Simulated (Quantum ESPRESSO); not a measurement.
Output of a Quantum ESPRESSO run (abridged):

```
     G-vector sticks info
     --------------------
     sticks:   dense  smooth     PW     G-vecs:    dense   smooth      PW
     Sum         997     497    161                23703     8385    1503

     bravais-lattice index     =            1
     lattice parameter (alat)  =       5.5994  a.u.
     unit-cell volume          =     175.5622 (a.u.)^3
     number of atoms/cell      =            2
     number of atomic types    =            2
     number of electrons       =        29.00
     number of Kohn-Sham states=           19
     kinetic-energy cutoff     =      50.0000  Ry
     charge density cutoff     =     400.0000  Ry
     scf convergence threshold =      1.0E-10
     mixing beta               =       0.4000
     number of iterations used =            8  plain     mixing
     Exchange-correlation= SLA  PW   PBE  PBE
                           (   1   4   3   4   0   0   0)

     crystal axes: (cart. coord. in units of alat)
               a(1) = (   1.000000   0.000000   0.000000 )
               a(2) = (   0.000000   1.000000   0.000000 )
               a(3) = (   0.000000   0.000000   1.000000 )

     reciprocal axes: (cart. coord. in units 2 pi/alat)
               b(1) = (  1.000000  0.000000  0.000000 )
               b(2) = (  0.000000  1.000000  0.000000 )
               b(3) = (  0.000000  0.000000  1.000000 )

     ./ti_pbe_v1.4.uspp.F.UPF
     Pseudo is Ultrasoft + core correction, Zval = 12.0
     Using radial grid of  851 points,  6 beta functions with:
     Q(r) pseudized with  6 coefficients,  rinner =    1.000   1.000   1.000
                                                       1.000   1.000

     ./Co_pbe_v1.2.uspp.F.UPF
     Pseudo is Ultrasoft + core correction, Zval = 17.0
     Using radial grid of  863 points,  6 beta functions with:
     Q(r) pseudized with  8 coefficients,  rinner =    1.200   1.200   1.200
                                                       1.200   1.200

     atomic species   valence    mass     pseudopotential
     Ti               12.00    47.86700     Ti( 1.00)
     Co               17.00    58.93320     Co( 1.00)

     48 Sym. Ops., with inversion, found

   Cartesian axes

     site n.     atom                  positions (alat units)
         1        Ti     tau(   1) = (   0.0000000   0.0000000   0.0000000  )
         2        Co     tau(   2) = (   0.5000000   0.5000000   0.5000000  )

     number of k points=    35  Fermi-Dirac smearing, width (Ry)=  0.0100
                       cart. coord. in units 2pi/alat
        k(    1) = (   0.0000000   0.0000000   0.0000000), wk =   0.0027435
        k(    2) = (   0.0000000   0.0000000   0.1111111), wk =   0.0164609
        k(    3) = (   0.0000000   0.0000000   0.2222222), wk =   0.0164609
   [... 32 lines left out ...]

     Dense  grid:    23703 G-vectors     FFT dimensions: (  36,  36,  36)

     Smooth grid:     8385 G-vectors     FFT dimensions: (  25,  25,  25)

     Initial potential from superposition of free atoms

     starting charge      26.9999, renormalised to      29.0000

     negative rho (up, down):  9.001E-04 0.000E+00

     Self-consistent Calculation

     iteration #  1     ecut=    50.00 Ry     beta= 0.40
     Davidson diagonalization with overlap
     ethr =  1.00E-02,  avg # of iterations =  3.2

     negative rho (up, down):  2.194E-04 0.000E+00

     total energy              =    -397.61511247 Ry
     estimated scf accuracy    <      42.39156425 Ry

     iteration #  2     ecut=    50.00 Ry     beta= 0.40
     Davidson diagonalization with overlap
     ethr =  1.00E-02,  avg # of iterations =  4.0

     negative rho (up, down):  3.892E-04 0.000E+00

     total energy              =    -419.05923796 Ry
     estimated scf accuracy    <      41.70866925 Ry

     iteration #  3     ecut=    50.00 Ry     beta= 0.40
     Davidson diagonalization with overlap
     ethr =  1.00E-02,  avg # of iterations =  2.1

     negative rho (up, down):  5.045E-04 0.000E+00

     total energy              =    -418.38744525 Ry
     estimated scf accuracy    <      12.60898246 Ry

   [... 32 blocks of this kind left out ...]

     iteration # 36     ecut=    50.00 Ry     beta= 0.40
     Davidson diagonalization with overlap
     ethr =  5.66E-12,  avg # of iterations =  2.6

     negative rho (up, down):  7.009E-04 0.000E+00

     total energy              =    -417.79884306 Ry
     estimated scf accuracy    <          5.7E-10 Ry

     iteration # 37     ecut=    50.00 Ry     beta= 0.40
     Davidson diagonalization with overlap
     ethr =  1.98E-12,  avg # of iterations =  1.3

     negative rho (up, down):  7.009E-04 0.000E+00

     End of self-consistent calculation

          k = 0.0000 0.0000 0.0000 (  1021 PWs)   bands (ev):

   -78.0530 -41.3376 -41.3376 -41.3376 -40.0939 -16.1932 -16.1932 -16.1932
     9.2190  13.1278  13.1278  15.4995  15.4995  15.4995  17.8244  17.8244
    19.8273  19.8273  19.8273

          k = 0.0000 0.0000 0.1111 (  1037 PWs)   bands (ev):

   -78.0528 -41.3429 -41.3373 -41.3373 -40.0874 -16.2323 -16.1905 -16.1905
     9.4679  13.2402  13.2412  15.4822  15.4822  15.5443  17.6935  17.8715
    19.4917  19.4917  19.7713

   [... 33 blocks of this kind left out ...]

     the Fermi energy is    16.9899 ev

!    total energy              =    -417.79884306 Ry
     estimated scf accuracy    <          5.8E-11 Ry
     smearing contrib. (-TS)   =      -0.01177016 Ry
     internal energy E=F+TS    =    -417.78707290 Ry

     The total energy is F=E-TS. E is the sum of the following terms:
     one-electron contribution =    -209.37913684 Ry
     hartree contribution      =     120.16212155 Ry
     xc contribution           =     -50.73104918 Ry
     ewald contribution        =    -277.83900842 Ry

     convergence has been achieved in  37 iterations

     negative rho (up, down):  7.009E-04 0.000E+00

     Forces acting on atoms (cartesian axes, Ry/au):

     atom    1 type  1   force =     0.00000000    0.00000000    0.00000000
     atom    2 type  2   force =     0.00000000    0.00000000    0.00000000

     Total force =     0.000000     Total SCF correction =     0.000000

     negative rho (up, down):  7.009E-04 0.000E+00
          total   stress  (Ry/bohr**3)                   (kbar)     P=       15.75
   0.00010707   0.00000000   0.00000000           15.75        0.00        0.00
   0.00000000   0.00010707   0.00000000            0.00       15.75        0.00
   0.00000000   0.00000000   0.00010707            0.00        0.00       15.75

   JOB DONE.
```

Problem. Write an input that gives this output.

Solution. Other spellings and defaults could give the same log, and not every line can be read from it. The input that was run (DFT, PBE, plane waves, SSSP 1.1.2 efficiency (PBE) pseudopotentials):

```fortran
&CONTROL
 calculation = 'scf',
 prefix = 'tico',
 outdir = './tmp',
 pseudo_dir = './',
 tprnfor = .true.,
 tstress = .true.,
/
&SYSTEM
 ibrav = 1,
 celldm(1) = 5.59942858,
 nat = 2,
 ntyp = 2,
 ecutwfc = 50,
 ecutrho = 400,
 occupations = 'smearing',
 smearing = 'fermi-dirac',
 degauss = 0.0099958,
/
&ELECTRONS
 conv_thr = 1.0d-10,
 mixing_beta = 0.4,
/
ATOMIC_SPECIES
Ti    47.8670  ti_pbe_v1.4.uspp.F.UPF
Co    58.9332  Co_pbe_v1.2.uspp.F.UPF
ATOMIC_POSITIONS {crystal}
Ti    0.00000000    0.00000000    0.00000000
Co    0.50000000    0.50000000    0.50000000
K_POINTS {automatic}
9 9 9  0 0 0
```

The starting cell has typed, rounded lattice constants, without a prior relaxation at this level. Its lattice was rescaled by a random factor within 2.5 % of one. Spin polarisation is off.
